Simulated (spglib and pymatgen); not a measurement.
Space group Fm-3m (No. 225); a = b = c = 7.6032 Å, α = β = γ = 90.00°

```tsv
atom	site	symmetry	x	y	z
Ca	8c	-43m	0.2500	0.2500	0.2500
Pb	4a	m-3m	0.0000	0.0000	0.0000
```

Task: Generate every atomic position in the conventional cell.

Result: 12 atoms, in fractional coordinates:

| atom | x | y | z |
|---|---|---|---|
| Ca | 0.2500 | 0.2500 | 0.2500 |
| Ca | 0.2500 | 0.2500 | 0.7500 |
| Ca | 0.2500 | 0.7500 | 0.2500 |
| Ca | 0.2500 | 0.7500 | 0.7500 |
| Ca | 0.7500 | 0.2500 | 0.2500 |
| Ca | 0.7500 | 0.2500 | 0.7500 |
| Ca | 0.7500 | 0.7500 | 0.2500 |
| Ca | 0.7500 | 0.7500 | 0.7500 |
| Pb | 0.0000 | 0.0000 | 0.0000 |
| Pb | 0.0000 | 0.5000 | 0.5000 |
| Pb | 0.5000 | 0.0000 | 0.5000 |
| Pb | 0.5000 | 0.5000 | 0.0000 |

Structure: Materials Project mp-1009756, relaxed with DFT. Analysis: spglib and pymatgen, 0.01 Å.
